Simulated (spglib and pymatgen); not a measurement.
Space group Cmmm (No. 65); a = 8.1490 Å, b = 11.2960 Å, c = 3.8581 Å, α = 90.00°, β = 90.00°, γ = 90.00°

```tsv
atom	site	symmetry	x	y	z
Ca	4f	..2/m	0.2500	0.2500	0.5000
Sn	2a	mmm	0.0000	0.0000	0.0000
S	4i	m2m	0.0000	0.2291	0.0000
S	4h	2mm	0.2827	0.5000	0.5000
```

Question: Which reflections appear in the electron diffraction pattern down [110]?

Answer: one of each Friedel pair, out to 0.79 1/Å (kinematic intensities, thin crystal, no double diffraction; above 0.5 % of the strongest):

```csv
hkl,g (1/Å),d (Å),I (%)
1 -1 0,0.151,6.609,45
001,0.259,3.858,2.0
1 -1 1,0.300,3.332,12
1 -1 -1,0.300,3.332,12
2 -2 0,0.303,3.304,1.8
002,0.518,1.929,100
3 -3 1,0.523,1.913,8.5
3 -3 -1,0.523,1.913,8.5
1 -1 2,0.540,1.852,9.9
1 -1 -2,0.540,1.852,9.9
2 -2 2,0.600,1.666,0.6
2 -2 -2,0.600,1.666,0.6
4 -4 0,0.605,1.652,56
5 -5 0,0.757,1.322,14
1 -1 3,0.792,1.262,2.3
1 -1 -3,0.792,1.262,2.3
```

Coordinates from mp-866818 of the Materials Project (computed, not measured). Analysis: spglib and pymatgen, 0.01 Å.
